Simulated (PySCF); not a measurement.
Gas-phase reaction: 2 SiH3 + 2 H2O ⇌ 2 H2SiO + 3 H2

Method: PySCF energies (xtb for GFN2) plus ideal-gas RRHO corrections (1 bar). † marks an energy on the PBE0/def2-TZVP geometry and frequencies; other levels use their own. MP2 freezes the core. Open shells (unrestricted): SiH3 (multiplicity 2); the rest are closed-shell singlets. GFN2 has no spin-polarisation term. B3LYP is the form with VWN-RPA correlation. H2SiO: computed as isolated molecules; such fragments, hydroxides, amides, oligomers or adducts are transient or little studied in the gas. MP2 isn't extrapolated to the basis-set limit.

```json
[
 {"level": "B3LYP/def2-TZVP†", "ΔH°(298 K), kJ": "-121"},
 {"level": "BLYP/def2-TZVP†", "ΔH°(298 K), kJ": "-163"},
 {"level": "GFN2-xTB", "ΔH°(298 K), kJ": "…"},
 {"level": "M06-2X/def2-TZVP†", "ΔH°(298 K), kJ": "-104"},
 {"level": "MP2/def2-TZVPP†", "ΔH°(298 K), kJ": "-125"},
 {"level": "PBE/def2-SVP", "ΔH°(298 K), kJ": "-79"},
 {"level": "PBE/def2-TZVP†", "ΔH°(298 K), kJ": "…"},
 {"level": "PBE0/def2-QZVP†", "ΔH°(298 K), kJ": "-46"},
 {"level": "PBE0/def2-SVP†", "ΔH°(298 K), kJ": "-13"},
 {"level": "r2SCAN/def2-TZVP†", "ΔH°(298 K), kJ": "…"},
 {"level": "ωB97M-V/def2-TZVP†", "ΔH°(298 K), kJ": "…"}
]
```

**Question.** What belongs in the gaps?

**Answer.** 
- GFN2-xTB, ΔH°(298 K), kJ: -479
- PBE/def2-TZVP†, ΔH°(298 K), kJ: -109
- r2SCAN/def2-TZVP†, ΔH°(298 K), kJ: -99
- ωB97M-V/def2-TZVP†, ΔH°(298 K), kJ: -123
